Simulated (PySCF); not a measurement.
Gas-phase reaction: ZrCl₂(OH)₂ + HCl ⇌ ZrCl₃OH + H₂O

Method: PySCF energies (xtb for GFN2) plus ideal-gas RRHO corrections (1 bar). † marks an energy on the PBE0/def2-TZVP geometry and frequencies; other levels use their own. CCSD(T) freezes the core. All species are closed-shell singlets. Zr: scalar-relativistic def2 core potential, no spin-orbit coupling. ZrCl₂(OH)₂, ZrCl₃OH: computed as isolated molecules; such fragments, hydroxides, amides, oligomers or adducts are transient or little studied in the gas. CCSD(T) isn't extrapolated to the basis-set limit.

```tsv
level	ΔH°(298 K), kJ
CCSD(T)/def2-TZVPP†	-16
GFN2-xTB	___
HF/def2-TZVP†	-14
PBE/def2-SVP	-5
PBE/def2-TZVP†	___
PBE0/def2-SVP†	___
ωB97X-V/def2-TZVP†	-10
```

### Question
What belongs in the gaps?

### Answer

- GFN2-xTB, ΔH°(298 K), kJ: -54
- PBE/def2-TZVP†, ΔH°(298 K), kJ: -17
- PBE0/def2-SVP†, ΔH°(298 K), kJ: -8
